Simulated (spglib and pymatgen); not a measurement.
```cif
data_O20P4V4
_chemical_formula_sum 'V4 P4 O20'
_space_group_name_H-M_alt 'Cc'
_space_group_IT_number 9
_space_group_name_Hall 'C -2yc'
_cell_length_a 7.23304
_cell_length_b 6.93897
_cell_length_c 7.23225
_cell_angle_alpha 90.000
_cell_angle_beta 116.930
_cell_angle_gamma 90.000
loop_
_atom_site_label
_atom_site_type_symbol
_atom_site_symmetry_multiplicity
_atom_site_Wyckoff_symbol
_atom_site_fract_x
_atom_site_fract_y
_atom_site_fract_z
_atom_site_occupancy
V1 V 4 a 0.21444 0.73256 0.46494 1
P1 P 4 a 0.00404 0.12697 0.25359 1
O1 O 4 a 0.16500 0.00387 0.92238 1
O2 O 4 a 0.33835 0.50572 0.08187 1
O3 O 4 a 0.40566 0.24409 0.85546 1
O4 O 4 a 0.11337 0.25732 0.16534 1
O5 O 4 a 0.01441 0.65894 0.26442 1
```

Problem. Do the factor-group analysis of the Γ-point phonons.

Solution. Point group m, 14 atoms in the primitive cell, 42 modes. Γ = 21A' + 21A''. Acoustic: 2A' + A''. IR active: 19A' + 20A''. Raman active: 19A' + 20A''. Silent: none. (Labels as in phonopy's character tables, standard setting.)

The structure is the DFT-relaxed one (GGA, GGA+U or r2SCAN) of Materials Project entry mp-556459. By spglib and pymatgen, symprec 0.01 Å.
